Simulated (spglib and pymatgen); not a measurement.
## Rb$_{5}$LiSi$_{2}$NiO$_{8}$ in C2/c

Space group C2/c (No. 15); a = 8.7640 Å, b = 10.4210 Å, c = 13.9431 Å, α = γ = 90.00°, β = 101.44°

```json
[
 {"atom": "Rb", "site": "4e", "symmetry": "2", "x": "0.0000", "y": "0.6336", "z": "0.2500"},
 {"atom": "Rb", "site": "8f", "symmetry": "1", "x": "0.2231", "y": "0.3167", "z": "0.3504"},
 {"atom": "Rb", "site": "8f", "symmetry": "1", "x": "0.1075", "y": "0.1488", "z": "0.0722"},
 {"atom": "Li", "site": "4e", "symmetry": "2", "x": "0.0000", "y": "0.0399", "z": "0.7500"},
 {"atom": "Si", "site": "8f", "symmetry": "1", "x": "0.2509", "y": "0.4697", "z": "0.1298"},
 {"atom": "Ni", "site": "4b", "symmetry": "-1", "x": "0.0000", "y": "0.5000", "z": "0.0000"},
 {"atom": "O", "site": "8f", "symmetry": "1", "x": "0.0707", "y": "0.4094", "z": "0.1205"},
 {"atom": "O", "site": "8f", "symmetry": "1", "x": "0.1976", "y": "0.0570", "z": "0.2709"},
 {"atom": "O", "site": "8f", "symmetry": "1", "x": "0.2148", "y": "0.5558", "z": "0.0260"},
 {"atom": "O", "site": "8f", "symmetry": "1", "x": "0.3883", "y": "0.3619", "z": "0.1322"}
]
```

Task: Decompose the zone-centre vibrations into irreducible representations and say which are IR or Raman active.

Result: Point group 2/m, 34 atoms in the primitive cell, 102 modes. Γ = 23Ag + 25Bg + 26Au + 28Bu. Acoustic: Au + 2Bu. IR active: 25Au + 26Bu. Raman active: 23Ag + 25Bg. Silent: none. (Labels as in phonopy's character tables, standard setting.)

The structure is the DFT-relaxed one (GGA, GGA+U or r2SCAN) of Materials Project entry mp-559477. Worked out with spglib and pymatgen to 0.01 Å.
